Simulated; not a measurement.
# EuP2Pd2: Hubbard U from linear response, part 2 of 2

Wanted: U for Eu in EuP2Pd2 without fitting to experiment.

functionals named at each step; plane waves, U on orthogonalised atomic orbitals unless named otherwise, collinear spin, no spin–orbit coupling.

So far: The structure; Choosing the state; PBE; Another input.

### 5. PBE, one cell

Level of this step: PBE with U on Eu f by linear response, ortho-atomic projectors.

The cheapest recipe shifts the site in the one cell.

Input file input.yaml:

```yaml
crystal:
  lattice:
    - [-4.18636968, 4.18636968, 9.797404584]
    - [0.0, 0.0, 9.797404584]
    - [0.0, 4.18636968, 0.0]
  atoms:
    - { symbol: Eu, position: [0.0, 0.0, 0.0], spin: 7.6 }
    - { symbol: Eu, position: [0.5, 0.0, 0.0], spin: -7.6 }
    - { symbol: P, position: [0.0, 0.38753094, 0.0] }
    - { symbol: P, position: [0.5, 0.38753094, 0.0] }
    - { symbol: P, position: [0.0, 0.61246906, 0.0] }
    - { symbol: P, position: [0.5, 0.61246906, 0.0] }
    - { symbol: Pd, position: [0.5, 0.75, 0.5] }
    - { symbol: Pd, position: [0.0, 0.75, 0.5] }
    - { symbol: Pd, position: [0.0, 0.25, 0.5] }
    - { symbol: Pd, position: [0.5, 0.25, 0.5] }
magnetization:
  spin_polarized: true
kpoints:
  mp_grid: { grid: [9, 9, 9] }
hamiltonian:
  xc: pbe
  hubbard:
    sites: [{ species: Eu, l: f, u_eff: linear-response }]
    projectors: ortho-atomic
scf:
  occupations: { method: fermi_dirac, width: 0.1 }
output:
  eigenvalues: true
```

Started as:

```
dft run input.yaml --threads 4 --pin off --max-ram 8192MiB --backend cpu --events-out ev --progress --plain --runs-dir out
```

Numbers of over 12 decimals in the logs are rounded to 6 here.

What it wrote:

```text
[...]
davidson cushion auto → off  (block headroom 22 ≥ Hubbard manifold empty extent 8; pin scf.eigensolver.cushion to override)
LR-U cycle 1: input U_eff = [0.000, 0.000] eV
Crystal: 10 atoms, lattice volume = 171.706 Å³
Basis set: ecut = 420 eV, 3337 PW (Γ), FFT grids on a1−a2−a3, a2, a3
Bands: 85, of which v1, the nominal top of the filled ones, is band 63 counted from 1 (62 counted from 0)
Symmetry: 16 space group operations
[...]
k-points: 75 of 729
[...]
Starting moments: Σ|m| = 15.2 μB on 2 of 10 sites
[...]
SCF iter   1: F=—  HF=-48472.693738 eV  |F-HF|=—  |Δ(HF+E_count)|=         —  Δρ=2.25e-1 (↑2.25e-1 ↓2.25e-1)  dr2=4.71e2  dr2_m=9.78e0  M=0.000 μB ∫|m|=10.279 μB  β_m=0.30  ethr=1.00e-1  ⟨swp⟩=4.9  Hψ=17369  notcnv=0
[...]
SCF iter   5: F=—  HF=-48445.431080 eV  |F-HF|=—  |Δ(HF+E_count)|=    7.98e0  Δρ=4.39e-2 (↑4.39e-2 ↓4.39e-2)  dr2=6.91e0  dr2_m=1.59e0  M=0.000 μB ∫|m|=12.821 μB  β_m=0.30  ethr=2.83e-3  ⟨swp⟩=4.8  Hψ=16334  notcnv=0  defer=2
[...]
spin-set hold released at iteration 5 (site moments contracting): the magnetisation degrees of freedom join the quasi-Newton model from the next iteration; the mixer history was flushed
SCF iter   6: F=—  HF=-48451.978885 eV  |F-HF|=—  |Δ(HF+E_count)|=    6.55e0  Δρ=3.82e-2 (↑3.82e-2 ↓3.82e-2)  dr2=6.10e0  dr2_m=8.96e-1  M=0.000 μB ∫|m|=14.369 μB  β_m=0.39  ethr=2.83e-3  ⟨swp⟩=4.7  Hψ=16424  notcnv=0  defer=3
[...]
SCF iter  21: F=-48456.444609 eV  HF=-48456.444609 eV  |F-HF|=2.18e-11  |Δ(HF+E_count)|=  7.28e-12  Δρ=1.39e-8 (↑1.39e-8 ↓1.39e-8)  dr2=1.17e-12  dr2_m=4.40e-14  M=0.000 μB ∫|m|=13.778 μB  ethr=2.31e-12 (applied; sched 1.00e-12)  ⟨swp⟩=2.0  Hψ=11208  notcnv=0
SCF 1 converged in 21 iterations: F = -48456.444609 eV  dr2 = 1.17e-12
[...]
Starting moments: Σ|m| = 15.2 μB on 2 of 10 sites; this step starts from the density that it was given
[...]
the translation (0.5, 0, 0) carries every atom to within crystal.symmetry.tolerance of an atom of its element with the starting moment reversed, but both spin channels are solved: the Hamiltonian holds a term that the translation does not carry onto itself
[...]
SCF 2 converged in 17 iterations: F = -48456.360800 eV  dr2 = 5.09e-14
[...]
SCF 3 converged in 16 iterations: F = -48456.528437 eV  dr2 = 3.59e-12
[...]
LR-U cycle 1: largest |computed − input| of the U and V asked for = 7.2259 eV
LR-U result after 1 cycle(s), on one cell, whose images are shifted too, at d_alpha = 0.0125 eV:
  orbit [0]: n₀ = 6.7055, χ₀ = -1.1759 eV⁻¹, χ = -0.1237 eV⁻¹, U = 7.226 eV, projected Ū = 7.226 eV over the magnetic orbit of site 0 (written back: yes)
[...]
Signs of the perturbation — the screened responses to the two lie 0.07 % off their mean on orbit [0]
[...]
SCF 4 converged in 15 iterations: F = -48455.143030 eV  dr2 = 1.89e-8
[...]
SCF converged after 15 iterations
Magnetization: 0.0000 μB (63.0000 up, 63.0000 down)
Absolute magnetization: 14.3020 μB (∫|ρ↑−ρ↓|, with the PAW one-centre terms)
[...]
Per-site moments (μB) at R_I (Å): [(6.893247, 1.302941), (-6.893247, 1.302941), (0.017578, 0.909072), (-0.017578, 0.909072), (0.017578, 0.909072), (-0.017578, 0.909072), (-5.385600716242005e-16, 1.026871), (5.47864397677544e-16, 1.026871), (6.695263273126352e-16, 1.026871), (-6.738068149290297e-16, 1.026871)]
Free energy (F): -48455.143030 eV
[...]
Internal energy: -48455.016503 eV  (E = F + TS)
E sigma→0 (E₀):  -48455.079766 eV
Entropy (-TS):   -0.126527 eV (-12.653 meV/atom)
Fermi energy:    15.321037 eV
[...]
--- Band table (eV; the first three rows and the last of 150) ---
  k-point 0 ↑: bands = [... 59 lower, 14.1352, 14.2462, 15.4127, 15.4127, 15.4596, 16.6543, 16.9974, 17.7541, ... 18 higher]
  k-point 1 ↑: bands = [... 59 lower, 14.5412, 14.5999, 14.7850, 14.9956, 16.5841, 16.6958, 17.1150, 17.3473, ... 18 higher]
  k-point 2 ↑: bands = [... 59 lower, 14.3881, 14.5672, 14.7284, 14.7414, 15.7256, 16.2213, 17.7767, 17.8702, ... 18 higher]
  k-point 74 ↓: bands = [... 59 lower, 14.1351, 14.1351, 15.8954, 16.2404, 16.2404, 16.3418, 16.6568, 16.6568, ... 18 higher]
Occupation matrices written to <dir>
```

Wall time 2.9 min (4 threads of Arm Neoverse V2, shared host); peak memory 2.4 GiB.

The response of each shell:

```csv
site,electrons,χ₀ (1/eV),χ (1/eV),U (eV)
Eu1,6.705,-1.176,-0.1237,7.23
Eu2,6.705,-1.176,-0.1237,7.23
```

For Eu1 the on-site elements alone give 1/χ₀ − 1/χ = 7.24 eV, the inverses of the full matrices 7.15 eV, and the program reports 7.23 eV, after an interpolation towards a dense mesh that it makes on unshifted meshes and on single cells of several shells. The state, moments and gap printed next belong to the closing SCF at this U.

Read from the output:

* magnetization: 0 μB
* final state: antiferromagnetic
* largest moment: 6.893 μB

U on Eu is 7.23 eV. All images of the site are shifted together here, so the value is not converged.

### 6. PBE, q-mesh 2×2×2

A mesh of wavevectors stands for a supercell in which the shifted site is farther from its images.

input.yaml: that of step 5 with these lines changed.

```diff
@@ -19,3 +19,3 @@
 kpoints:
-  mp_grid: { grid: [9, 9, 9] }
+  mp_grid: { grid: [10, 10, 10] }
 hamiltonian:
@@ -25,2 +25,3 @@
     projectors: ortho-atomic
+    lr: { qmesh: [2, 2, 2] }
 scf:
```

What it wrote:

```text
basis.fft_grid_basis auto: the FFT boxes are laid along the combinations [[1, -1, -1], [0, 1, 0], [0, 0, 1]] of the cell's own vectors, 4.186, 9.797 and 4.186 Å long. The dense box has 30×72×30 points. Along the cell's own vectors, as sized, it would have 80×72×30, 2.67 times as many. basis.fft_grid_basis: typed keeps the cell's own vectors: state it where this run's energies or levels are differenced outside the engine with another run's, or held beside a run that keeps those vectors.
Engine: dft, aarch64-unknown-linux-gnu
Pseudopotentials: kind: paw
Pseudopotential: Eu, paw, valence charge 17, recommended cutoff 420 eV (normal), Eu.paw
Pseudopotential: P, paw, valence charge 5, recommended cutoff 420 eV (normal), P.paw
Pseudopotential: Pd, paw, valence charge 18, recommended cutoff 420 eV (normal), Pd.paw
Functional definition: PBE
  parameter kappa = 0.804
  parameter beta = 0.066725
  exchange = pbe_x(kappa = kappa, mu = beta*pi^2/3)
  correlation = pbe_c(beta = beta)
davidson cushion auto → off  (block headroom 22 ≥ Hubbard manifold empty extent 8; pin scf.eigensolver.cushion to override)
LR-U cycle 1: input U_eff = [0.000, 0.000] eV
Crystal: 10 atoms, lattice volume = 171.706 Å³
Basis set: ecut = 420 eV, 3337 PW (Γ), FFT grids on a1−a2−a3, a2, a3
Bands: 85, of which v1, the nominal top of the filled ones, is band 63 counted from 1 (62 counted from 0)
Symmetry: 16 space group operations
Space group: P4/mmm (ITA 123), of the structure as read, at distance tolerance 5.6e-5 Å
Magnetic group: BNS 123.350 (UNI 1010), of the structure as read, at distance tolerance 5.6e-5 Å
k-points: 126 of 1000
Non-local potential: Eu, projectors of the file, l = 0: 3, l = 1: 2, l = 2: 2, l = 3: 3
[...]
SCF iter  19: F=—  HF=-48456.445342 eV  |F-HF|=—  |Δ(HF+E_count)|=  5.53e-10  Δρ=1.61e-7 (↑1.61e-7 ↓1.61e-7)  dr2=1.89e-10  dr2_m=9.06e-12  M=0.000 μB ∫|m|=13.778 μB  β_m=0.78  ethr=7.03e-12  ⟨swp⟩=4.0  Hψ=21911  notcnv=0
SCF iter  20: F=—  HF=-48456.445342 eV  |F-HF|=—  |Δ(HF+E_count)|=  2.18e-11  Δρ=1.03e-7 (↑1.03e-7 ↓1.03e-7)  dr2=4.74e-11  dr2_m=4.54e-12  M=0.000 μB ∫|m|=13.778 μB  β_m=0.89  ethr=2.34e-12 (applied; sched 1.00e-12)  ⟨swp⟩=2.3  Hψ=18877  notcnv=0
SCF iter  21: F=—  HF=-48456.445342 eV  |F-HF|=—  |Δ(HF+E_count)|=  2.18e-11  Δρ=1.30e-7 (↑1.30e-7 ↓1.30e-7)  dr2=5.49e-11  dr2_m=1.41e-11  M=0.000 μB ∫|m|=13.778 μB  β_m=0.72  ethr=2.32e-12 (applied; sched 1.00e-12)  ⟨swp⟩=2.0  Hψ=18837  notcnv=0
SCF iter  22: F=—  HF=-48456.445342 eV  |F-HF|=—  |Δ(HF+E_count)|=    0.00e0  Δρ=9.02e-8 (↑9.02e-8 ↓9.02e-8)  dr2=2.87e-11  dr2_m=6.47e-12  M=0.000 μB ∫|m|=13.778 μB  β_m=0.86  ethr=2.31e-12 (applied; sched 1.00e-12)  ⟨swp⟩=2.0  Hψ=18836  notcnv=0
SCF iter  23: F=-48456.445342 eV  HF=-48456.445342 eV  |F-HF|=0.00e0  |Δ(HF+E_count)|=    0.00e0  Δρ=2.23e-8 (↑2.23e-8 ↓2.23e-8)  dr2=1.63e-12  dr2_m=3.71e-13  M=0.000 μB ∫|m|=13.778 μB  ethr=2.31e-12 (applied; sched 1.00e-12)  ⟨swp⟩=2.0  Hψ=18836  notcnv=0
SCF 1 converged in 23 iterations: F = -48456.445342 eV  dr2 = 1.63e-12
[...]
LR-U reference ψ shed before the perturbed-orbit SCFs — 1.07 GiB of wavefunction and exchange-operator storage released
NSCF: frozen V_eff on 126 k-points
NSCF: frozen V_eff on 432 k-points
[...]
DFPT response loops at q = (0, -0.5, 0) (fractional): preconditioner auto → Kerker (q_TF=auto, 2.591 Å⁻¹) (partly filled bands, converged f_vac=0.000); β = 1.00, the filter's whole step (`scf.mixing.beta` (0.30) is not read by the response loops under this deck's `scf.mixing.preconditioner`; to damp them name `kerker` or `kerker_dos`, under which they read `scf.mixing.beta`, and type it under 1.00, their step now; both keys bind the ground state too); Broyden in place of MSR1
NSCF: frozen V_eff on 432 k-points
NSCF: frozen V_eff on 432 k-points
DFPT response loops at q = (-0.5, 0, 0) (fractional): mixed as the last ones told, above
```

The job ended after 20 min (4 threads; peak memory 6.8 GiB).

The run was stopped unfinished when the time set aside for it ran out, so what it printed is not taken as a result.

### 7. Side by side

1 further run (PBE, shifted q-mesh 2×2×2) did not converge, ran out of time or was refused, and is not shown.

```csv
run,k-mesh,state of the response,U(Eu) (eV),largest moment at that U (μB),CPU time
PBE,11×11×11,-,0,6.63,3.9 min
"PBE, one cell",9×9×9,chosen order,7.23,6.89,12 min
```

### 8. Summary of results

- U(Eu): 7.23 eV

In words: Linear response puts U for Eu in EuP2Pd2 at 7.2 eV (PBE, one cell); no second recipe is at hand, so this account does not test its convergence. On one cell a shifted site acts on its own images, and only a mesh of wavevectors or a supercell can show how far that value is converged. The magnetic states on which the responses were measured: chosen order; 2 starts finished among the 2 run to choose the order.

[Logs and program files are shortened in this print: banners, set-up blocks, solver, clock and traceback lines can be left out without a mark of their own.]

[Logs are printed without paths, hosts, clocks, repeated set-up lines and the standing remarks that a program may print on its own settings, such as how far it seeks lower states.]

[Hosts, paths, dates, database ids (printed as entryN), source tags and the programs' standing remarks are cut or masked in the printed files.]

[Where a cell is said to come from a database of computed structures, the database is the Materials Project.]
